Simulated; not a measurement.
One thermal frame of Mo, cell Mo48, brought to this temperature after a much hotter stage [in the run: it was liquid; mean temperature 3008 K (target 3130 K); density 8.50 g/cm³, volume +4 % from the start cell's; mean pressure -3.3 GPa against a target of 0], 3130 K, computed (plane waves, PAW) at several levels on the same positions and k-sampling (one point, (1/4, 1/4, 1/4)); no spin polarisation or spin-orbit coupling.

The frame comes from MD with PBE. The base level is PBE (cutoff 420 eV), whose static pressure on this k-sampling is -4.3 GPa. On the run's last frame a denser k-mesh moved the forces by 0.066 eV/Å rms, the static pressure by 0.01 GPa and the free energy by 1 meV/atom, which is about how far such values are converged. That check is the base level's. Differences between levels on one k-sampling err less than the absolute values. Cutoffs of the other levels: 500 eV for r2SCAN, the files' default (420 eV for most) otherwise. Volume per atom 18.74 Å³.

```csv
level,static pressure less the base's (GPa),rms force change from the base (eV/Å),cost
PBE,0,0,(base)
r2SCAN,…,…,very roughly 4 core-minutes
```

**Question.** Some entries are withheld; supply them.

**Answer.** 
- r2SCAN, static pressure less the base's (GPa): -2.7
- r2SCAN, rms force change from the base (eV/Å): 0.09

The program is a first-principles code.
